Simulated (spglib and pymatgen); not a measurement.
Simulated powder pattern, Fe Kα, λ = 1.93735 Å (kinematic, ideal powder, no thermal factors, no anomalous dispersion; the 14 strongest lines at most, above 1 %, up to 2θ = 90°):

| 2θ (°) | I/Imax (%) |
|---|---|
| 21.38 | 79 |
| 43.54 | 100 |
| 44.01 | 80 |
| 47.23 | 21 |
| 47.95 | 23 |
| 52.65 | 20 |
| 52.80 | 17 |
| 55.24 | 34 |
| 59.38 | 29 |
| 73.52 | 29 |
| 78.59 | 21 |
| 79.14 | 17 |
| 79.49 | 25 |
| 85.24 | 20 |

Pick the candidate that matches the pattern.
(A) GaFe2BO5, Pbam (No. 55), a = 9.6729 Å, b = 12.4118 Å, c = 3.0590 Å, α = β = γ = 90.00°
(B) GaNi2BO5, Pbam (No. 55), a = 9.2325 Å, b = 12.1477 Å, c = 2.9630 Å, α = β = γ = 90.00°
(C) MgFe2BO5, Pbam (No. 55), a = 9.4555 Å, b = 12.4786 Å, c = 3.0841 Å, α = β = γ = 90.00°
(D) VFe2BO5, Pbam (No. 55), a = 9.6490 Å, b = 12.5033 Å, c = 3.1074 Å, α = β = γ = 90.00°

A, GaFe2BO5, Pbam (No. 55), a = 9.6729 Å, b = 12.4118 Å, c = 3.0590 Å, α = β = γ = 90.00°

Other candidates: VFe2BO5, DFT-relaxed, Materials Project mp-1207977; MgFe2BO5, DFT-relaxed, Materials Project mp-1196909; GaNi2BO5, DFT-relaxed, Materials Project mp-505076.

Structure: Materials Project mp-1097025, relaxed with DFT. Worked out with spglib and pymatgen to 0.01 Å.
